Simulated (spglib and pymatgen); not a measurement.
**Ce₃SiAgS₇: one structure**

The cell below is in an arbitrary setting: basis, origin, orientation and order of atoms are not standard.

```xyz
24
Lattice="-5.1648 8.9457 5.7734 5.1648 8.9457 -5.7734 -5.1648 8.9457 0.0000" Properties=species:S:1:pos:R:3 pbc="T T T"
Ag    -3.2502    10.9116     2.4194
Ag    -3.2502    10.9116    -0.4673
Ce    -3.8237    14.1237     2.0698
Ce    -2.6767     7.6996    -0.8169
Ce    -6.3187    12.0209     4.9565
Ce    -0.7553    13.0143    -0.8169
Ce    -5.3466    18.7480     2.0698
Ce    -0.5804    17.7546    -3.7036
S     -5.0976     9.3354     5.0401
S     -3.6915    13.2995    -0.7334
S     -0.9616    10.0999    -0.7334
S     -1.3925     5.6309     0.7343
S     -2.9130    18.8258    -2.1524
S     -2.8089     8.5237     2.1533
S     -5.5389    11.7233     2.1534
S     -3.2503    22.8392    -2.0877
S      0.0568     7.2466    -2.1525
S     -3.2502    16.8754     0.7990
S     -6.5677    21.4335     2.1533
S     -3.5875    20.8888     0.7342
S     -1.7297    15.6081    -2.1525
S      0.3941    15.1608    -5.0392
Si     1.9145    13.8935    -4.2063
Si    -3.2502    16.8754    -1.3197
```

What is the symmetry of this crystal? Give space group, standard cell and sites.

Hexagonal, point group 6, Pearson symbol hP24; the primitive cell holds 24 atoms. Sites, in one of the equivalent choices of origin:

Space group P6₃ (No. 173); a = b = 10.3296 Å, c = 5.7734 Å, α = β = 90.00°, γ = 120.00°

| atom | site | symmetry | x | y | z |
|---|---|---|---|---|---|
| Ce | 6c | 1 | 0.1240 | 0.3591 | 0.2478 |
| Si | 2b | 3.. | 0.6667 | 0.3333 | 0.1607 |
| Ag | 2a | 3.. | 0.0000 | 0.0000 | 0.3084 |
| S | 2b | 3.. | 0.3333 | 0.6667 | 0.0277 |
| S | 6c | 1 | 0.5250 | 0.1153 | 0.0165 |
| S | 6c | 1 | 0.2669 | 0.1762 | 0.2623 |

Coordinates from mp-866605 of the Materials Project (computed, not measured). By spglib and pymatgen, symprec 0.01 Å.
